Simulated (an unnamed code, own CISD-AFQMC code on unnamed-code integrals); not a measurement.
CH2OS, SMILES `OC=S` (H–O–C–S torsion 0°) (charge 0, multiplicity 1).

Z-matrix (Å, degrees):
```
C
O 1 1.3225
H 2 0.9709 1 107.56
H 1 1.0897 2 110.00 3 -180.00
S 1 1.6136 4 123.72 2 -180.00
```
Charge 0, spin multiplicity 1.

Frozen-core energies in cc-pVTZ from the unnamed code at a geometry from PBE0-D3(BJ)/def2-TZVP; the HF reference has <S^2> = 0.00 and the T1 diagnostic is 0.018.

| level | energy (Ha) |
|---|---|
| HF | -511.47079 |
| MP2 | -512.04122 |
| CCSD | -512.05959 |
| CCSD(T) | -512.08781 |

Estimate the energies of CCSDT, phaseless AFQMC, CISD trial (own CISD-AFQMC code on the unnamed code integrals; ±0.40 mHa) and CCSDT(Q), and give each level's difference from CCSDT(Q).


```tsv
level	energy (Ha)	difference from CCSDT(Q) (mHa)
MP2	-512.04122	48.89
CCSD	-512.05959	30.52
CCSD(T)	-512.08781	2.30
CCSDT	-512.08825	1.86
phaseless AFQMC, CISD trial (own CISD-AFQMC code on the unnamed code integrals; ±0.40 mHa)	-512.08886	1.25
CCSDT(Q)	-512.09011	0.00
```
